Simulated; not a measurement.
# What Na3Be (built on the sites of a database entry of CaTl3) distorts into

Which phase does Na3Be (built on the sites of a database entry of CaTl3) fall into along its unstable mode, and how much energy does it gain?

Main program and level: unnamed code; DFT LDA, scalar-relativistic, plane waves, norm-conserving pseudopotentials.

The structure was built from a prototype and need not be the compound's stable phase.

## Step 1: The structure

The structure is cubic, space group Pm-3m (No. 221). Conventional cell: a = 4.570 Å, b = 4.570 Å, c = 4.570 Å, α = 90.00°, β = 90.00°, γ = 90.00°. Nearest to Be lie 12 Na at 3.23 Å. Na has 8 Na at 3.23 Å and 4 Be at 3.23 Å nearest. Farther neighbours are not listed.

## Step 2: Phonons on a q mesh

The cell comes from relaxations at this level that are not shown. Stability and thermal properties need the whole zone. Linear response on a 2×2×2 q mesh gives force constants as far as a supercell of that size would.

Input file input.yaml:

```yaml
crystal:
  lattice:
    - [4.5703379561, 0.0, 0.0]
    - [0.0, 4.5703379561, 0.0]
    - [0.0, 0.0, 4.5703379561]
  atoms:
    - { symbol: Be, position: [0.0, 0.0, 0.0] }
    - { symbol: Na, position: [0.0, 0.5, 0.5] }
    - { symbol: Na, position: [0.5, 0.0, 0.5] }
    - { symbol: Na, position: [0.5, 0.5, 0.0] }
kpoints:
  mp_grid: { grid: [12, 12, 12] }
hamiltonian:
  xc: lda
  pseudopotentials: { kind: nc }
scf:
  occupations: { method: methfessel_paxton, width: 0.2 }
output:
  eigenvalues: true
phonons:
  method: dfpt
  qmesh: [2, 2, 2]
  temperatures: { t_max: 1000, t_step: 50 }
  qpath:
    path:
      - [[0.0, 0.0, 0.0], [0.0, 0.5, 0.0], [0.5, 0.5, 0.0], [0.0, 0.0, 0.0], [0.5, 0.5, 0.5], [0.0, 0.5, 0.0]]
      - [[0.5, 0.5, 0.5], [0.5, 0.5, 0.0]]
    npoints: 10
```

Launch:

```console
dft run input.yaml --threads 8 --pin off --max-ram 14336MiB --backend cpu --events-out ev --progress --plain --runs-dir out
```

Output:

```text
Engine: dft, aarch64-unknown-linux-gnu
Pseudopotentials: kind: nc
Pseudopotential: Be, nc, valence charge 4, recommended cutoff 1197.300995 eV (normal), Be.nc.paw (PseudoDojo's, or run here from an input of PseudoDojo's: the run reads no file of this project's for it)
Pseudopotential: Na, nc, valence charge 9, recommended cutoff 1197.300995 eV (normal), Na.nc.paw (PseudoDojo's, or run here from an input of PseudoDojo's: the run reads no file of this project's for it)
Functional definition: SPW92
  exchange = slater_x
  correlation = pw_c
Crystal: 4 atoms, lattice volume = 95.465 Å³
Basis set: ecut = 1197.300995 eV, 9045 PW (Γ), exchange–correlation on 108×108×108 points (8 copies of the dense FFT grid, shifted against one another)
Bands: 20, of which v1, the nominal top of the filled ones, is band 16 counted from 1 (15 counted from 0)
Symmetry: 48 space group operations
k-points: 84 of 1728
Non-local potential: Be, projectors of the file, l = 0: 2, l = 1: 2
Non-local potential: Na, projectors of the file, l = 0: 2, l = 1: 2
Initial density: superposition of atomic densities (chi_scale 0.1, normalization cell, long waves kept (reshape's long-wave potential 0.00 eV rms))
Initial wavefunctions: pseudopotential atomic-orbital guess
Functional: x = slater, c = lda
SCF iter   1: F=—  HF=-4097.921655 eV  |F-HF|=—  |Δ(HF+E_count)|=         —  Δρ=1.23e-2  dr2=8.93e-2  ethr=3.10e-3  ⟨swp⟩=6.0  Hψ=8481  notcnv=0
preconditioner: auto → Kerker (q_TF=auto, 2.262 Å⁻¹)  [metal: Δε(μ)=0.021 eV  Ē_g=4.507 eV  σ=0.200 eV  W_gap=0.09  n_scr=18 (ndim 8)  ℏωp=8.5 eV  f_vac=0.000  D(μ)=1.64/eV (n_scr^D=6)]
SCF iter   2: F=—  HF=-4097.907680 eV  |F-HF|=—  |Δ(HF+E_count)|=   1.40e-2  S|Δr|=    0.00e0  Δρ=6.76e-3  dr2=4.49e-2  ethr=2.88e-4  ⟨swp⟩=1.1  Hψ=2357  notcnv=0
SCF iter   3: F=—  HF=-4097.895385 eV  |F-HF|=—  |Δ(HF+E_count)|=   1.23e-2  S|Δr|=    0.00e0  Δρ=1.49e-3  dr2=1.32e-3  ethr=1.45e-4  ⟨swp⟩=2.1  Hψ=2859  notcnv=0
SCF iter   4: F=—  HF=-4097.895076 eV  |F-HF|=—  |Δ(HF+E_count)|=   3.09e-4  S|Δr|=    0.00e0  Δρ=1.47e-4  dr2=2.66e-5  ethr=4.26e-6  ⟨swp⟩=1.9  Hψ=1795  notcnv=0
SCF iter   5: F=—  HF=-4097.895068 eV  |F-HF|=—  |Δ(HF+E_count)|=   7.76e-6  S|Δr|=    0.00e0  Δρ=5.21e-5  dr2=3.33e-6  ethr=8.58e-8  ⟨swp⟩=2.2  Hψ=2201  notcnv=0
SCF iter   6: F=—  HF=-4097.895244 eV  |F-HF|=—  |Δ(HF+E_count)|=   1.76e-4  S|Δr|=    0.00e0  Δρ=1.96e-5  dr2=1.33e-7  ethr=1.07e-8  ⟨swp⟩=2.0  Hψ=1909  notcnv=0
SCF iter   7: F=—  HF=-4097.895244 eV  |F-HF|=—  |Δ(HF+E_count)|=   2.04e-8  S|Δr|=    0.00e0  Δρ=3.77e-6  dr2=1.27e-8  ethr=4.30e-10  ⟨swp⟩=2.5  Hψ=2834  notcnv=0
SCF iter   8: F=—  HF=-4097.895244 eV  |F-HF|=—  |Δ(HF+E_count)|=   2.07e-9  S|Δr|=    0.00e0  Δρ=1.05e-6  dr2=1.75e-9  ethr=4.10e-11  ⟨swp⟩=2.1  Hψ=2884  notcnv=0
SCF iter   9: F=—  HF=-4097.895244 eV  |F-HF|=—  |Δ(HF+E_count)|=  1.10e-10  S|Δr|=    0.00e0  Δρ=1.69e-7  dr2=3.04e-11  ethr=5.66e-12  ⟨swp⟩=1.8  Hψ=1746  notcnv=0
SCF iter  10: F=-4097.895244 eV  HF=-4097.895244 eV  |F-HF|=1.82e-12  |Δ(HF+E_count)|=  4.55e-12  S|Δr|=    0.00e0  Δρ=3.54e-8  dr2=1.38e-12  ethr=1.00e-12  ⟨swp⟩=6.6  Hψ=7109  notcnv=0
SCF 1 converged in 10 iterations: F = -4097.895244 eV  dr2 = 1.38e-12
phonons: the bands overlap, so this run is a metal and interpolates without the dipole-dipole term. If the crystal is really an insulator or semiconductor, its LO-TO splitting is missing
NSCF: frozen V_eff on 84 k-points
WARN: eigensolver did not converge (k=11): 1 band(s) unlocked after 20 sweeps at ethr=1.70e-12 eV (storage-precision floor; scheduled 1.00e-12 eV) (lowest unlocked band 19, counted from 0; max residual 1.75e-5 eV among the unlocked bands, 1.75e-5 eV over every band; other slots of this pass that fall short are told together in one closing line; warning suppressed until the next SCF loop or pass starts)
WARN: eigensolver did not converge in 12 slots of this pass, the one above among them; of largest residual over every band (k=27): 1 band(s) unlocked (lowest unlocked band 19, counted from 0; max residual 6.88e-5 eV among the unlocked bands, 6.88e-5 eV over every band); of lowest unlocked band (k=11): band 19
NSCF: frozen V_eff on 343 k-points
DFPT response loops at q = (0, 0, 0) (fractional): preconditioner auto → Kerker (q_TF=auto, 2.262 Å⁻¹) (partly filled bands, converged f_vac=0.000); β = 1.00, the filter's whole step (`scf.mixing.beta` (0.50) is not read by the response loops under this deck's `scf.mixing.preconditioner`; to damp them name `kerker` or `kerker_dos`, under which they read `scf.mixing.beta`, and type it under 1.00, their step now; both keys bind the ground state too); Broyden in place of MSR1
NSCF: frozen V_eff on 686 k-points
DFPT response loops at q = (0, 0, -0.5) (fractional): mixed as the last ones told, above
NSCF: frozen V_eff on 686 k-points
DFPT response loops at q = (0, -0.5, -0.5) (fractional): mixed as the last ones told, above
NSCF: frozen V_eff on 686 k-points
DFPT response loops at q = (-0.5, -0.5, -0.5) (fractional): mixed as the last ones told, above
SCF converged after 10 iterations
Stability not checked: this state was not tested for a lower state beside it, because cold or Methfessel-Paxton smearing, or corrected tetrahedra, fill the levels in a way that the test cannot read (fill_not_monotonic; see scf.lower_state_search)
Free energy (F): -4097.895244 eV
Harris-Foulkes:  -4097.895244 eV  (|F-HF|=1.82e-12)
Internal energy: -4097.896455 eV  (E = F + TS)
E sigma→0 (E₀):  -4097.895547 eV
Entropy (-TS):   0.001211 eV (0.303 meV/atom)
Fermi energy:    2.877584 eV
--- Per-component energies (eV) ---
  E_band       = -874.611911
  E_kinetic    = 2495.069775
  E_local      = -4358.925346  (includes V_loc(G=0)·N_el)
  E_nonlocal   = -1439.034327
  E_hartree    = 1611.341909
  E_xc         = -604.493438
  E_vxc        = -794.405804  (∫ρ·V_xc dr)
  E_ewald      = -1801.855027
  E_smearing   = 0.001211  (= −TS)
  E_closure    = 0.000000  (closes the sum)
  Σ components = -4097.895244   (vs F -4097.895244, Δ=0.00e0)
--- Band table (eV; the first three rows and the last of 84) ---
  k-point 0: bands = [... 12 lower, -21.6437, -1.8587, 4.1010, 4.1010, 4.1010, 4.2297, 6.5356, 6.5356]
  k-point 1: bands = [... 12 lower, -21.6442, -1.8119, 3.5078, 4.1311, 4.1311, 4.5794, 6.5765, 6.8811]
  k-point 2: bands = [... 12 lower, -21.6454, -1.6725, 2.7403, 4.2187, 4.2187, 4.8304, 6.6953, 7.6576]
  k-point 83: bands = [... 12 lower, -21.6205, 1.2800, 2.6857, 2.6857, 2.6857, 3.7963, 4.8464, 4.8464]
--- Phonons (Γ-DFPT): 3 representative perturbations + reference (Σ response iterations 9) ---
  ASR residual: 3.883e-5 → 0.000e0 eV/Å²; symmetrization residual: 2.410e-6 eV/Å²
  ASR residual per site (eV/Å²): 3.88e-5 9.92e-6 9.92e-6 9.92e-6
  Γ frequencies (cm⁻¹): 0.00 0.00 0.00 105.11 105.11 105.11 177.10 177.10 177.10 194.43 194.43 194.43
--- Phonons (arbitrary-q DFPT): 4 irreducible q on the 2×2×2 mesh ---
  q = [0.0000, 0.0000, 0.0000] (star 1, of the zone-centre solve; hermiticity 2.26e-6, symmetrization 4.24e-14): -0.00 0.00 0.00 105.11 105.11 105.11 177.10 177.10 177.10 194.43 194.43 194.43
  q = [0.0000, 0.0000, -0.5000] (star 3, 7 solved perturbations in 2107 linear systems a pass and spin channel, the states on 343 of 1728 k-point pairs; hermiticity 1.73e-6, symmetrization 4.27e-12, the responses' own estimated error 3.5e-5 eV/Å²): 80.97 80.97 101.50 101.76 101.76 122.39 150.92 170.25 170.25 177.79 177.79 184.44
  q = [0.0000, -0.5000, -0.5000] (star 3, 7 solved perturbations in 2107 linear systems a pass and spin channel, the states on 343 of 1728 k-point pairs; hermiticity 3.90e-7, symmetrization 2.56e-12, the responses' own estimated error 4.7e-5 eV/Å²): -22.34 102.62 106.30 106.30 115.74 115.74 157.36 159.49 167.63 175.99 175.99 189.22
  q = [-0.5000, -0.5000, -0.5000] (star 1, 3 solved perturbations in 735 linear systems a pass and spin channel, the states on 343 of 1728 k-point pairs; hermiticity 2.08e-8, symmetrization 3.88e-12, the responses' own estimated error 4.3e-5 eV/Å²): -24.43 -24.43 -24.43 102.01 102.01 133.68 133.68 133.68 184.69 184.69 184.69 220.38
  sum rule: each row above includes the acoustic sum rule's correction from the zone centre's row sums; it moved no ω² by more than (1.08 cm⁻¹)²
  mesh force constants: q→R imaginary residual 4.06e-18; ASR residual 3.883e-5 → 0.000e0 eV/Å²; symmetrization residual 1.332e-15 eV/Å²
  interpolated dispersion: 62 rows × 12 modes
  density of states and harmonic sums: on the 14×14×14 q-mesh, interpolated from the force constants of a 2×2×2 supercell (no non-analytic term)
  largest difference from the sums on the solved wave vectors: F 2.83e-1 eV, S 3.73e-4 and C_V 9.04e-5 eV/K
  zero-point energy: 0.097564 eV/cell   skipped modes (ω ≤ 0): 24, of them read as no rigid motion or as one in doubt: 21 (7.945e-2 modes/cell left out, lowest -24.43 cm⁻¹)   left out of the sums: 6.71e-3 of the cell's modes: C_V's classical limit lies that fraction below 3 k_B per atom; for a crystal, a wire or a layer, F and S can be off by more, and a phonons.interpolated_qmesh denser along its periods is the remedy for the sampling
```

Run time: 6.8 min. Hardware: 8 threads of Arm Neoverse V2, shared host; peak memory 5.1 GiB.

Numbers from this step:

- volume per atom: 23.87 Å³
- gap on the k-mesh: 0 eV
- sum-rule residual before enforcement: 3.88e-5 eV/Å²
- lowest frequency on the path: -24.43 cm⁻¹
- point group: m-3m
- highest frequency on the path or at a solved wavevector: 220.4 cm⁻¹
- highest optical mode at the zone centre (no LO-TO term): 194.4 cm⁻¹
- lowest optical zone-centre mode: 105.1 cm⁻¹
- lowest mode on the q mesh (acoustic modes at Γ apart): -24.43 cm⁻¹

Frequencies (cm⁻¹) solved at each irreducible wavevector; negative means imaginary. Frequencies by wavevector, by row:

```
q in reciprocal lattice units  star  mode 1  mode 2  mode 3  mode 4  mode 10  mode 11  mode 12
                        0 0 0     1       0       0       0   105.1    194.4    194.4    194.4
                     0 0 -0.5     3      81      81   101.5   101.8    177.8    177.8    184.4
                  0 -0.5 -0.5     3   -22.3   102.6   106.3   106.3      176      176    189.2
               -0.5 -0.5 -0.5     1   -24.4   -24.4   -24.4     102    184.7    184.7    220.4
```

Interpolated from a 2×2×2 q mesh. Phonon branches along the path, in cm⁻¹:

```
    point  branch 1  branch 2  branch 3  branch 4  branch 9  branch 10  branch 11  branch 12
        Γ         0         0         0       105       177        194        194        194
  halfway        50        50        73       103       178        183        188        188
        X        81        81       102       102       170        178        178        184
  halfway        56        84        97       107       170        174        175        189
        M       -22       103       106       106       168        176        176        189
  halfway        44        72        89        98       177        180        182        189
        Γ         0         0         0       105       177        194        194        194
  halfway        51        51        73       120       168        180        180        201
        R       -24       -24       -24       102       185        185        185        220
  halfway        53        61        64       107       169        177        180        203
        X        81        81       102       102       170        178        178        184
jump to R       -24       -24       -24       102       185        185        185        220
  halfway       -23        58        58       102       179        180        180        210
        M       -22       103       106       106       168        176        176        189
```

Symmetry leaves 4 wavevectors to solve. The lowest mode among them, the acoustic zeros apart, lies at q = (-0.5, -0.5, -0.5) and is imaginary, 24.4i cm⁻¹, so the energy falls along it.

## Step 3: The mode frozen in, largest atomic shift 0 Å

The mode followed lies at q = (-0.5, -0.5, -0.5) with frequency 24.4i cm⁻¹ and is 3-fold degenerate, the softest among the wavevectors solved. At small amplitude the distorted cell has space group no. 140 by a symmetry search on the positions. The undistorted cell that holds it gives the zero of energy on the same k mesh.

System of this step: Na3Be (built on the sites of a database entry of CaTl3). It takes space group Pm-3m (No. 221, cubic). The conventional cell has a = 4.570 Å, b = 4.570 Å, c = 4.570 Å, α = 90.00°, β = 90.00°, γ = 90.00°. Be has 12 Na at 3.23 Å nearest. Na has 8 Na at 3.23 Å and 4 Be at 3.23 Å nearest. Farther neighbours are not listed.

Input file input.yaml:

```yaml
crystal:
  lattice:
    - [4.5703379561, 4.5703379561, 0.0]
    - [4.5703379561, 0.0, 4.5703379561]
    - [4.5703379561, 0.0, -4.5703379561]
  atoms:
    - { symbol: Be, position: [0.0, 0.5, 0.5] }
    - { symbol: Be, position: [0.0, 0.0, 0.0] }
    - { symbol: Na, position: [0.5, 0.0, 0.5] }
    - { symbol: Na, position: [0.5, 0.5, 0.0] }
    - { symbol: Na, position: [0.0, 1.0, 0.5] }
    - { symbol: Na, position: [0.0, 0.5, 0.0] }
    - { symbol: Na, position: [0.5, 0.5, 0.5] }
    - { symbol: Na, position: [0.5, 0.0, 0.0] }
kpoints:
  mp_grid: { grid: [8, 8, 8] }
hamiltonian:
  xc: lda
  pseudopotentials: { kind: nc }
scf:
  occupations: { method: methfessel_paxton, width: 0.2 }
output:
  forces: true
  stress: true
  eigenvalues: true
```

Output:

```text
[...]
Crystal: 8 atoms, lattice volume = 190.930 Å³
Basis set: ecut = 1197.300995 eV, 18053 PW (Γ)
Bands: 39, of which v1, the nominal top of the filled ones, is band 31 counted from 1 (30 counted from 0)
Symmetry: 96 space group operations
[...]
k-points: 29 of 512
[...]
k-point 0: bands = [... 27 lower, 1.2850, 2.6889, 2.6889, 2.6889, 3.7909, 4.1038, 4.1038, 4.1038, ... 4 higher]
  k-point 1: bands = [... 27 lower, 1.0903, 2.6301, 2.6731, 2.6731, 3.5361, 3.6303, 3.9111, 3.9111, ... 4 higher]
  k-point 2: bands = [... 27 lower, 0.5892, 2.4322, 2.6631, 2.6631, 3.0283, 3.5256, 3.5256, 3.8716, ... 4 higher]
  k-point 28: bands = [... 27 lower, -0.2158, 0.8045, 0.8045, 3.0948, 3.0948, 4.1265, 4.1265, 4.9202, ... 4 higher]
[key lines of the parts left out:]
SCF converged after 7 iterations
Free energy (F): -8195.790492 eV
Fermi energy:    2.898469 eV
P = ⅓ Tr σ = -0.0219 GPa (-0.219 kbar)
```

It took 4.1 s on 8 threads; peak memory 1.7 GiB.

This step gave:

- pressure: -0.02189 GPa
- energy from the undistorted cell: 0 meV/atom

The run ends at a pressure of -0.02 GPa.

## Step 4: The mode frozen in, largest atomic shift 0.22 Å

The atoms are moved along the unstable eigenvector, the largest shift by 0.22 Å, with the cell fixed.

input.yaml, the sections that differ from step 3:

```yaml
crystal:
  lattice:
    - [4.5703379561, 4.5703379561, 0.0]
    - [4.5703379561, 0.0, 4.5703379561]
    - [4.5703379561, 0.0, -4.5703379561]
  atoms:
    - { symbol: Be, position: [0.0, 0.5, 0.5] }
    - { symbol: Be, position: [0.0, 0.0, 0.0] }
    - { symbol: Na, position: [0.5, 0.024068242, 0.475931758] }
    - { symbol: Na, position: [0.5, 0.475931758, 0.024068242] }
    - { symbol: Na, position: [0.0, 1.0, 0.5] }
    - { symbol: Na, position: [0.0, 0.5, 0.0] }
    - { symbol: Na, position: [0.5, 0.524068242, 0.524068242] }
    - { symbol: Na, position: [0.5, -0.024068242, -0.024068242] }
# kpoints, hamiltonian, scf, output: as in step 3
```

Output:

```text
[...]
Crystal: 8 atoms, lattice volume = 190.930 Å³
Basis set: ecut = 1197.300995 eV, 18053 PW (Γ)
Bands: 39, of which v1, the nominal top of the filled ones, is band 31 counted from 1 (30 counted from 0)
Symmetry: 16 space group operations
[...]
k-points: 59 of 512
[...]
k-point 0: bands = [... 27 lower, 1.2684, 2.6734, 2.6910, 2.6910, 3.8136, 4.0845, 4.0946, 4.0946, ... 4 higher]
  k-point 1: bands = [... 27 lower, 1.0759, 2.6242, 2.6656, 2.6747, 3.5319, 3.6449, 3.8989, 3.9103, ... 4 higher]
  k-point 2: bands = [... 27 lower, 0.5789, 2.4294, 2.6552, 2.6634, 3.0259, 3.5173, 3.5229, 3.8831, ... 4 higher]
  k-point 58: bands = [... 27 lower, 0.3712, 0.4287, 1.7513, 1.7513, 2.5443, 4.7175, 4.7175, 5.1406, ... 4 higher]
[key lines of the parts left out:]
SCF converged after 7 iterations
Free energy (F): -8195.793559 eV
Fermi energy:    2.895464 eV
P = ⅓ Tr σ = 0.0558 GPa (0.558 kbar)
```

Run time: 8.6 s. Hardware: 8 threads; peak memory 2.1 GiB; 67 s of CPU time.

Numbers from this step:

```
pressure                         : 0.05579 GPa
energy from the undistorted cell : -0.395 meV/atom
```

The energy, extrapolated to zero smearing, is -0.40 meV/atom against the undistorted cell.

The run ends at a pressure of 0.06 GPa, with forces up to 0.0020 eV/Å.

## Step 5: Energy along the mode, all amplitudes (two of the runs are shown above)

An imaginary frequency means negative curvature, so the energy should fall and then rise again as anharmonic terms take over.

Numbers from this step:

```yaml
depth_at_the_lowest_point_sampled: 0.395 meV/atom
largest_atomic_shift_at_that_point: 0.22 Å
```

Table of energy from the parent by largest atomic shift:

```
largest atomic shift (Å)  energy from the parent (meV/atom)
                   0.000                                  0
                   0.040                             -0.022
                   0.080                             -0.083
                   0.140                             -0.225
                   0.220                             -0.395
                   0.320                              -0.19
                   0.450                               2.07
                   0.600                               10.9
```

Displacement at unit largest shift by atom:

```
atom  x (Å)  y (Å)  z (Å)  size
 Be1   0.00   0.00   0.00  0.00
 Be2   0.00   0.00   0.00  0.00
 Na3   0.00   0.00   1.00  1.00
 Na4   0.00   0.00  -1.00  1.00
 Na5   0.00   0.00   0.00  0.00
 Na6   0.00   0.00   0.00  0.00
 Na7   1.00   0.00   0.00  1.00
 Na8  -1.00   0.00   0.00  1.00
```

The lowest of the steps tried is at 0.22 Å, 0.395 meV/atom below the parent; the bottom of the well need not coincide with a step.

(Continued in part 2 of 3.)

[Logs are printed without paths, hosts, clocks, repeated set-up lines and the standing remarks that a program may print on its own settings, such as how far it seeks lower states.]

[Hosts, paths, dates, database ids (printed as entryN), source tags and the programs' standing remarks are cut or masked in the printed files.]
